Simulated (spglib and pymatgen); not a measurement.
```cif
data_As4Cs2Fe4
_chemical_formula_sum 'Cs2 Fe4 As4'
_space_group_name_H-M_alt 'I4/mmm'
_space_group_IT_number 139
_space_group_name_Hall '-I 4 2'
_cell_length_a 3.67167
_cell_length_b 3.67167
_cell_length_c 16.01288
_cell_angle_alpha 90.000
_cell_angle_beta 90.000
_cell_angle_gamma 90.000
loop_
_atom_site_label
_atom_site_type_symbol
_atom_site_symmetry_multiplicity
_atom_site_Wyckoff_symbol
_atom_site_fract_x
_atom_site_fract_y
_atom_site_fract_z
_atom_site_occupancy
Cs1 Cs 2 a 0.00000 0.00000 0.00000 1
Fe1 Fe 4 d 0.00000 0.50000 0.25000 1
As1 As 4 e 0.00000 0.00000 0.34437 1
```

Problem. Which lines does a powder of this crystal give with neutron radiation (λ = 1.5401 Å)?

Solution. Simulated powder pattern, neutron, λ = 1.5401 Å (kinematic, ideal powder, no thermal factors, coherent scattering alone; the 30 strongest lines at most, above 1 %, up to 2θ = 90°):

| 2θ (°) | d (Å) | I/Imax (%) | hkl |
|---|---|---|---|
| 11.04 | 8.006 | 100 | (002) |
| 22.18 | 4.003 | 17 | (004) |
| 29.49 | 3.025 | 58 | (103) |
| 36.34 | 2.470 | 44 | (112) |
| 41.40 | 2.178 | 49 | (114) |
| 45.25 | 2.002 | 12 | (008) |
| 46.73 | 1.942 | 2.5 | (107) |
| 48.89 | 1.861 | 92 | (116) |
| 49.60 | 1.836 | 48 | (200) |
| 50.98 | 1.789 | 22 | (202) |
| 54.96 | 1.669 | 13 | (204) |
| 57.49 | 1.601 | 8.9 | (0 0 10) |
| 57.49 | 1.601 | 14 | (109) |
| 58.13 | 1.585 | 9.0 | (118) |
| 58.77 | 1.569 | 35 | (213) |
| 68.81 | 1.363 | 5.9 | (1 1 10) |
| 69.37 | 1.353 | 3.0 | (1 0 11) |
| 69.38 | 1.353 | 25 | (208) |
| 70.49 | 1.334 | 11 | (0 0 12) |
| 70.52 | 1.334 | 2.6 | (217) |
| 72.77 | 1.298 | 27 | (220) |
| 73.88 | 1.281 | 13 | (222) |
| 77.16 | 1.235 | 7.9 | (224) |
| 79.31 | 1.207 | 41 | (2 0 10)+(219) |
| 80.41 | 1.193 | 11 | (303) |
| 82.51 | 1.168 | 1.9 | (1 0 13) |
| 84.16 | 1.149 | 24 | (312) |
| 87.35 | 1.115 | 33 | (314) |
| 89.97 | 1.089 | 4.5 | (2 1 11) |
| 89.99 | 1.089 | 19 | (228) |

Structure: Materials Project mp-28884, relaxed with DFT. (spglib and pymatgen; tolerance 0.01 Å.)
